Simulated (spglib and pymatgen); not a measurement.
Given:

```cif
data_Ge4Nd4Rh4
_chemical_formula_sum 'Nd4 Ge4 Rh4'
_space_group_name_H-M_alt 'P 1'
_space_group_IT_number 1
_cell_length_a 7.31725
_cell_length_b 4.48835
_cell_length_c 7.25236
_cell_angle_alpha 90.000
_cell_angle_beta 90.000
_cell_angle_gamma 90.000
loop_
_space_group_symop_operation_xyz
  'x, y, z'
loop_
_atom_site_label
_atom_site_type_symbol
_atom_site_fract_x
_atom_site_fract_y
_atom_site_fract_z
_atom_site_occupancy
Nd1 Nd 0.51782 0.75000 0.68343 1
Nd2 Nd 0.48218 0.25000 0.31657 1
Nd3 Nd 0.98218 0.25000 0.18343 1
Nd4 Nd 0.01782 0.75000 0.81657 1
Ge1 Ge 0.69793 0.75000 0.10660 1
Ge2 Ge 0.30207 0.25000 0.89340 1
Ge3 Ge 0.80207 0.25000 0.60660 1
Ge4 Ge 0.19793 0.75000 0.39340 1
Rh1 Rh 0.14475 0.25000 0.57142 1
Rh2 Rh 0.85525 0.75000 0.42858 1
Rh3 Rh 0.35525 0.75000 0.07142 1
Rh4 Rh 0.64475 0.25000 0.92858 1
```

### Question
What is the symmetry of this crystal? Give space group, standard cell and sites.

### Answer
Orthorhombic, point group mmm, Pearson symbol oP12; the primitive cell holds 12 atoms. Sites, in one of the equivalent choices of origin:

Space group Pnma (No. 62); a = 7.3172 Å, b = 4.4883 Å, c = 7.2524 Å, α = β = γ = 90.00°

```csv
atom,site,symmetry,x,y,z
Nd,4c,.m.,0.4822,0.2500,0.3166
Ge,4c,.m.,0.1979,0.7500,0.3934
Rh,4c,.m.,0.1447,0.2500,0.5714
```

The structure is the DFT-relaxed one (GGA, GGA+U or r2SCAN) of Materials Project entry mp-21044. Analysis: spglib and pymatgen, 0.01 Å.
